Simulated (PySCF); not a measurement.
PySCF input file for C2H4F2Si, SMILES F/C=C\[SiH2]F, ωB97X/def2-TZVP. Geometry: TPSSh-D3(BJ)/def2-SVP. The structure was generated by enumeration; whether it is a known compound was not checked. One conformer was computed; it need not be the lowest.

```python
import numpy as np
from pyscf import gto, scf, dft, lo
from pyscf.data import radii
from pyscf.prop.polarizability import rks as pol

mol = gto.M(
    atom='''
    F     1.82640450    0.90075575   -1.00943467
    C     1.74148957   -0.32234784   -0.45372858
    C     0.61173705   -0.74301534    0.11662624
    Si   -0.93280217    0.29914165    0.19934600
    F    -2.07154261   -0.60694451    0.93978093
    H     2.68471048   -0.86966591   -0.54312244
    H     0.62448350   -1.74990642    0.54660755
    H    -1.43410907    0.65233174   -1.15144960
    H    -0.72897128    1.52713558    1.00661840
    ''',
    basis='def2-TZVP',
    charge=0,
    spin=0,
    max_memory=1600,
    verbose=4,
)
mf = dft.RKS(mol, xc='wb97x').density_fit(auxbasis='def2-universal-jkfit')
mf.grids.level = 3
mf.conv_tol = 1e-10
mf.max_cycle = 100
mf.kernel()
mf.analyze()

# [left out here: the lines that compute and print the populations, bond orders and multipoles]
```

It prints:

```
PySCF version 2.14.0

[INPUT] verbose = 4
[INPUT] num. atoms = 9
[INPUT] num. electrons = 48
[INPUT] charge = 0
[INPUT] spin (= nelec alpha-beta = 2S) = 0
[INPUT] symmetry False subgroup None
[INPUT] Mole.unit = angstrom
[INPUT] Symbol           X                Y                Z      unit          X                Y                Z       unit  Magmom
[INPUT]  1 F      1.826404500000   0.900755750000  -1.009434670000 AA    3.451404297673   1.702181672627  -1.907555066941 Bohr   0.0
[INPUT]  2 C      1.741489570000  -0.322347840000  -0.453728580000 AA    3.290938336087  -0.609149134445  -0.857422751088 Bohr   0.0
[INPUT]  3 C      0.611737050000  -0.743015340000   0.116626240000 AA    1.156015484749  -1.404095498951   0.220391652538 Bohr   0.0
[INPUT]  4 Si    -0.932802170000   0.299141650000   0.199346000000 AA   -1.762740629700   0.565295790950   0.376709344028 Bohr   0.0
[INPUT]  5 F     -2.071542610000  -0.606944510000   0.939780930000 AA   -3.914648188267  -1.146958896708   1.775928574789 Bohr   0.0
[INPUT]  6 H      2.684710480000  -0.869665910000  -0.543122440000 AA    5.073367530950  -1.643430389771  -1.026352663706 Bohr   0.0
[INPUT]  7 H      0.624483500000  -1.749906420000   0.546607550000 AA    1.180102784310  -3.306843877418   1.032938567120 Bohr   0.0
[INPUT]  8 H     -1.434109070000   0.652331740000  -1.151449600000 AA   -2.710073375055   1.232728330961  -2.175924390240 Bohr   0.0
[INPUT]  9 H     -0.728971280000   1.527135580000   1.006618400000 AA   -1.377556071874   2.885868001279   1.902233087948 Bohr   0.0

nuclear repulsion = 218.058629125362
number of shells = 73
number of NR pGTOs = 279
number of NR cGTOs = 185
basis = def2-TZVP
ecp = {}


******** <class 'pyscf.df.df_jk.DFRKS'> ********
method = DFRKS
initial guess = minao
damping factor = 0
level_shift factor = 0
DIIS = <class 'pyscf.scf.diis.CDIIS'>
diis_start_cycle = 1
diis_space = 8
diis_damp = 0
SCF conv_tol = 1e-10
SCF conv_tol_grad = None
SCF max_cycles = 100
direct_scf = False
XC library pyscf.dft.libxc version 7.1.2
    S. Lehtola, C. Steigemann, M. J. T. Oliveira, and M. A. L. Marques,  SoftwareX 7, 1–5 (2018)
XC functionals = wb97x
    J.-D. Chai and M. Head-Gordon,  J. Chem. Phys. 128, 084106 (2008)
radial grids:
    Treutler-Ahlrichs [JCP 102, 346 (1995); DOI:10.1063/1.469408] (M4) radial grids

becke partition: Becke, JCP 88, 2547 (1988); DOI:10.1063/1.454033
pruning grids: <function nwchem_prune>
grids dens level: 3
symmetrized grids: False
atomic radii adjust function: <function treutler_atomic_radii_adjust>
small_rho_cutoff = 0
Set gradient conv threshold to 1e-05
Initial guess from minao.
tot grids = 115176
******** <class 'pyscf.df.df.DF'> ********
auxbasis = def2-universal-jkfit
Create RSH-DF object <pyscf.df.df.DF object> for omega=0.3
******** <class 'pyscf.df.df.DF'> ********
auxbasis = auxmol.basis = def2-universal-jkfit
init E= -568.208220474706
  HOMO = -0.285550823916779  LUMO = -0.0151915341938009  gap/eV = 7.35685
cycle= 1 E= -567.790674191932  delta_E= 0.418  |g|= 0.749  |ddm|= 2.29
  HOMO = -0.383392791200976  LUMO = 0.0240021148876017  gap/eV = 11.08578
cycle= 2 E= -567.78902800183  delta_E= 0.00165  |g|= 0.862  |ddm|= 0.781
  HOMO = -0.384711957145818  LUMO = 0.0476419238426755  gap/eV = 11.76495
cycle= 3 E= -567.891690124318  delta_E= -0.103  |g|= 0.052  |ddm|= 0.418
  HOMO = -0.383579585352116  LUMO = 0.0527941697788368  gap/eV = 11.87433
cycle= 4 E= -567.892230926821  delta_E= -0.000541  |g|= 0.0248  |ddm|= 0.0575
  HOMO = -0.381849809640642  LUMO = 0.0540347400385253  gap/eV = 11.86102
cycle= 5 E= -567.892364773943  delta_E= -0.000134  |g|= 0.0101  |ddm|= 0.0261
  HOMO = -0.382103461488974  LUMO = 0.0539340487398888  gap/eV = 11.86519
cycle= 6 E= -567.892388921594  delta_E= -2.41e-05  |g|= 0.00159  |ddm|= 0.00792
  HOMO = -0.382237823187374  LUMO = 0.0538062652766018  gap/eV = 11.86536
cycle= 7 E= -567.892390014962  delta_E= -1.09e-06  |g|= 0.000634  |ddm|= 0.00218
  HOMO = -0.382198927816304  LUMO = 0.0538450569841513  gap/eV = 11.86536
cycle= 8 E= -567.892390193966  delta_E= -1.79e-07  |g|= 0.000226  |ddm|= 0.00103
  HOMO = -0.382218210362808  LUMO = 0.0538367568013382  gap/eV = 11.86566
cycle= 9 E= -567.892390211813  delta_E= -1.78e-08  |g|= 0.000117  |ddm|= 0.0003
  HOMO = -0.382219380998109  LUMO = 0.0538372393981702  gap/eV = 11.86571
cycle= 10 E= -567.892390215275  delta_E= -3.46e-09  |g|= 2.47e-05  |ddm|= 0.000172
  HOMO = -0.38221385816086  LUMO = 0.0538425778672544  gap/eV = 11.86570
cycle= 11 E= -567.892390215532  delta_E= -2.57e-10  |g|= 1.14e-05  |ddm|= 5.88e-05
  HOMO = -0.382216114412053  LUMO = 0.0538406902004828  gap/eV = 11.86571
cycle= 12 E= -567.892390215567  delta_E= -3.48e-11  |g|= 3.21e-06  |ddm|= 1.23e-05
  HOMO = -0.382215840886637  LUMO = 0.053841040928358  gap/eV = 11.86571
Extra cycle  E= -567.89239021557  delta_E= -3.64e-12  |g|= 2.6e-06  |ddm|= 5.94e-06
converged SCF energy = -567.89239021557
**** SCF Summaries ****
[...]
pop of  0 F 2py           1.61124
pop of  0 F 2pz           1.85323
pop of  0 F 3px           0.00357
pop of  0 F 3py           0.00179
pop of  0 F 3pz           0.00187
pop of  0 F 4px           0.00019
pop of  0 F 4py           0.00025
pop of  0 F 4pz           0.00022
pop of  0 F 3dxy          0.00099
pop of  0 F 3dyz          0.00256
pop of  0 F 3dz^2         0.00087
pop of  0 F 3dxz          0.00024
pop of  0 F 3dx2-y2       0.00250
pop of  0 F 4dxy          0.00010
pop of  0 F 4dyz          0.00028
pop of  0 F 4dz^2         0.00008
pop of  0 F 4dxz          0.00003
pop of  0 F 4dx2-y2       0.00027
pop of  0 F 4f-3          0.00009
pop of  0 F 4f-2          0.00002
pop of  0 F 4f-1          0.00006
pop of  0 F 4f+0          0.00004
pop of  0 F 4f+1          0.00000
pop of  0 F 4f+2          0.00011
pop of  0 F 4f+3          0.00004
pop of  1 C 1s            1.99992
pop of  1 C 2s            0.96698
pop of  1 C 3s            0.00587
pop of  1 C 4s            0.00071
pop of  1 C 5s            0.00016
pop of  1 C 2px           1.10223
pop of  1 C 2py           0.74479
pop of  1 C 2pz           0.93005
pop of  1 C 3px           0.00600
pop of  1 C 3py           0.00958
pop of  1 C 3pz           0.00326
pop of  1 C 4px           0.00083
pop of  1 C 4py           0.00036
pop of  1 C 4pz           0.00029
pop of  1 C 3dxy          0.00365
pop of  1 C 3dyz          0.00222
pop of  1 C 3dz^2         0.00309
pop of  1 C 3dxz          0.00184
pop of  1 C 3dx2-y2       0.00246
pop of  1 C 4dxy          0.00028
pop of  1 C 4dyz          0.00021
pop of  1 C 4dz^2         0.00004
pop of  1 C 4dxz          0.00005
pop of  1 C 4dx2-y2       0.00036
pop of  1 C 4f-3          0.00070
pop of  1 C 4f-2          0.00038
pop of  1 C 4f-1          0.00041
pop of  1 C 4f+0          0.00036
pop of  1 C 4f+1          0.00036
pop of  1 C 4f+2          0.00050
pop of  1 C 4f+3          0.00023
pop of  2 C 1s            1.99991
pop of  2 C 2s            1.05833
pop of  2 C 3s            0.00287
pop of  2 C 4s            0.00215
pop of  2 C 5s            0.00025
pop of  2 C 2px           1.13879
pop of  2 C 2py           1.14652
pop of  2 C 2pz           1.07692
pop of  2 C 3px           0.00381
pop of  2 C 3py           0.00359
pop of  2 C 3pz           0.00511
pop of  2 C 4px           0.00155
pop of  2 C 4py           0.00100
pop of  2 C 4pz           0.00044
pop of  2 C 3dxy          0.00248
pop of  2 C 3dyz          0.00099
pop of  2 C 3dz^2         0.00170
pop of  2 C 3dxz          0.00125
pop of  2 C 3dx2-y2       0.00081
pop of  2 C 4dxy          0.00045
pop of  2 C 4dyz          0.00021
pop of  2 C 4dz^2         0.00023
pop of  2 C 4dxz          0.00029
pop of  2 C 4dx2-y2       0.00055
pop of  2 C 4f-3          0.00085
pop of  2 C 4f-2          0.00027
pop of  2 C 4f-1          0.00025
pop of  2 C 4f+0          0.00044
pop of  2 C 4f+1          0.00045
pop of  2 C 4f+2          0.00057
pop of  2 C 4f+3          0.00019
pop of  3 Si 1s           1.99999
pop of  3 Si 2s           1.99969
pop of  3 Si 3s           0.98082
pop of  3 Si 4s           0.00612
pop of  3 Si 5s           0.00032
pop of  3 Si 2px          1.99986
pop of  3 Si 2py          1.99986
pop of  3 Si 2pz          1.99987
pop of  3 Si 3px          0.52829
pop of  3 Si 3py          0.65395
pop of  3 Si 3pz          0.74376
pop of  3 Si 4px          0.01167
pop of  3 Si 4py          0.01300
pop of  3 Si 4pz          0.01317
pop of  3 Si 5px          0.00181
pop of  3 Si 5py          0.00106
pop of  3 Si 5pz          0.00074
pop of  3 Si 6px          0.00013
pop of  3 Si 6py          0.00009
pop of  3 Si 6pz          0.00007
pop of  3 Si 3dxy         0.00860
pop of  3 Si 3dyz         0.01029
pop of  3 Si 3dz^2        0.01186
pop of  3 Si 3dxz         0.00778
pop of  3 Si 3dx2-y2      0.01051
pop of  3 Si 4dxy         0.00278
pop of  3 Si 4dyz         0.00233
pop of  3 Si 4dz^2        0.00180
pop of  3 Si 4dxz         0.00239
pop of  3 Si 4dx2-y2      0.00252
pop of  3 Si 4f-3         0.00062
pop of  3 Si 4f-2         0.00047
pop of  3 Si 4f-1         0.00056
pop of  3 Si 4f+0         0.00047
pop of  3 Si 4f+1         0.00049
pop of  3 Si 4f+2         0.00040
pop of  3 Si 4f+3         0.00068
pop of  4 F 1s            1.99997
pop of  4 F 2s            1.84216
pop of  4 F 3s            0.00145
pop of  4 F 4s            0.00045
pop of  4 F 5s            0.00004
pop of  4 F 2px           1.86224
pop of  4 F 2py           1.88696
pop of  4 F 2pz           1.90426
pop of  4 F 3px           0.00157
pop of  4 F 3py           0.00200
pop of  4 F 3pz           0.00246
pop of  4 F 4px           0.00068
pop of  4 F 4py           0.00054
pop of  4 F 4pz           0.00041
pop of  4 F 3dxy          0.00236
pop of  4 F 3dyz          0.00130
pop of  4 F 3dz^2         0.00102
pop of  4 F 3dxz          0.00191
pop of  4 F 3dx2-y2       0.00145
pop of  4 F 4dxy          0.00042
pop of  4 F 4dyz          0.00023
pop of  4 F 4dz^2         0.00016
pop of  4 F 4dxz          0.00034
pop of  4 F 4dx2-y2       0.00022
pop of  4 F 4f-3          0.00006
pop of  4 F 4f-2          0.00008
pop of  4 F 4f-1          0.00002
pop of  4 F 4f+0          0.00003
pop of  4 F 4f+1          0.00003
pop of  4 F 4f+2          0.00003
pop of  4 F 4f+3          0.00004
pop of  5 H 1s            0.85898
pop of  5 H 2s            0.00711
pop of  5 H 3s            0.00317
pop of  5 H 2px           0.00089
pop of  5 H 2py           0.00048
pop of  5 H 2pz           0.00017
pop of  6 H 1s            0.84205
pop of  6 H 2s            0.00488
pop of  6 H 3s            0.00249
pop of  6 H 2px           0.00006
pop of  6 H 2py           0.00069
pop of  6 H 2pz           0.00028
pop of  7 H 1s            1.10736
pop of  7 H 2s            0.00352
pop of  7 H 3s            0.00098
pop of  7 H 2px           0.00086
pop of  7 H 2py           0.00029
pop of  7 H 2pz           0.00431
pop of  8 H 1s            1.10772
pop of  8 H 2s            0.00351
pop of  8 H 3s            0.00098
pop of  8 H 2px           0.00022
pop of  8 H 2py           0.00341
pop of  8 H 2pz           0.00183
 [note: PySCF takes these on meta-Lowdin orbitals]
 ** Mulliken atomic charges  **
charge of    0F =     -0.26871
charge of    1C =      0.21183
charge of    2C =     -0.45321
charge of    3Si =      0.98119
charge of    4F =     -0.51486
charge of    5H =      0.12920
charge of    6H =      0.14955
charge of    7H =     -0.11732
charge of    8H =     -0.11767
Dipole moment(X, Y, Z, Debye):  1.71236, -0.70188, -0.25154
Mulliken charges [-0.1956  0.1022 -0.373   0.5918 -0.3403  0.1416  0.1575 -0.0419 -0.0423] spin [0. 0. 0. 0. 0. 0. 0. 0. 0.]
lowdin charges [ 0.1632 -0.2749 -0.3147  0.2505 -0.0301  0.1294  0.1564 -0.0398 -0.04  ] spin [0. 0. 0. 0. 0. 0. 0. 0. 0.]
meta_lowdin charges [-0.2687  0.2118 -0.4532  0.9812 -0.5149  0.1292  0.1495 -0.1173 -0.1177] spin [0. 0. 0. 0. 0. 0. 0. 0. 0.]
IAO charges [-0.2778  0.194  -0.5425  1.1479 -0.5491  0.1593  0.1798 -0.1556 -0.156 ] spin [0. 0. 0. 0. 0. 0. 0. 0. 0.]
bond order F1-C2: Mayer 1.035, Wiberg (Lowdin) 1.734
bond order F1-C3: Mayer -0.002, Wiberg (Lowdin) 0.176
bond order C2-C3: Mayer 1.869, Wiberg (Lowdin) 2.145
bond order C2-Si4: Mayer 0.041, Wiberg (Lowdin) 0.258
bond order C3-Si4: Mayer 0.943, Wiberg (Lowdin) 1.109
bond order Si4-F5: Mayer 1.050, Wiberg (Lowdin) 1.671
bond order C2-H6: Mayer 0.979, Wiberg (Lowdin) 0.878
bond order C3-H6: Mayer -0.025, Wiberg (Lowdin) 0.106
bond order C2-H7: Mayer 0.012, Wiberg (Lowdin) 0.132
bond order C3-H7: Mayer 0.926, Wiberg (Lowdin) 0.826
bond order Si4-H8: Mayer 0.955, Wiberg (Lowdin) 0.938
bond order Si4-H9: Mayer 0.955, Wiberg (Lowdin) 0.939
dipole / D [ 1.7124 -0.7019 -0.2515] traceless quadrupole (Buckingham) / D A [[ 0.1725 -6.7484  2.6081]
 [-6.7484  1.6386  1.399 ]
 [ 2.6081  1.399  -1.8111]]
ESP charges [-0.1257  0.0291 -0.4238  0.6561 -0.2992  0.167   0.197  -0.0988 -0.1017]
Isotropic polarizability 47.9363061482
Polarizability anisotropy 14.4602338272
```

Self-consistency was reached.
